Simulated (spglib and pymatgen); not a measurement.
# Bi3Rh in Pnma

```cif
data_Bi12Rh4
_chemical_formula_sum 'Bi12 Rh4'
_space_group_name_H-M_alt 'Pnma'
_space_group_IT_number 62
_space_group_name_Hall '-P 2ac 2n'
_cell_length_a 8.90072
_cell_length_b 4.28106
_cell_length_c 11.66227
_cell_angle_alpha 90.000
_cell_angle_beta 90.000
_cell_angle_gamma 90.000
loop_
_space_group_symop_operation_xyz
  'x, y, z'
  '-x, -y, -z'
  '-x+1/2, -y, z+1/2'
  'x+1/2, y, -z+1/2'
  'x+1/2, -y+1/2, -z+1/2'
  '-x+1/2, y+1/2, z+1/2'
  '-x, y+1/2, -z'
  'x, -y+1/2, z'
loop_
_atom_site_label
_atom_site_type_symbol
_atom_site_symmetry_multiplicity
_atom_site_Wyckoff_symbol
_atom_site_fract_x
_atom_site_fract_y
_atom_site_fract_z
_atom_site_occupancy
Bi1 Bi 4 c 0.39800 0.25000 0.41014 1
Bi2 Bi 4 c 0.31039 0.25000 0.11538 1
Bi3 Bi 4 c 0.10423 0.75000 0.32704 1
Rh1 Rh 4 c 0.10276 0.25000 0.48076 1
```

Task: Decompose the zone-centre vibrations into irreducible representations and say which are IR or Raman active.

Result: Point group mmm, 16 atoms in the primitive cell, 48 modes. Γ = 8Ag + 4B1g + 8B2g + 4B3g + 4Au + 8B1u + 4B2u + 8B3u. Acoustic: B1u + B2u + B3u. IR active: 7B1u + 3B2u + 7B3u. Raman active: 8Ag + 4B1g + 8B2g + 4B3g. Silent: 4Au. (Labels as in phonopy's character tables, standard setting.)

Structure: Materials Project mp-581990, relaxed with DFT. (spglib and pymatgen; tolerance 0.01 Å.)
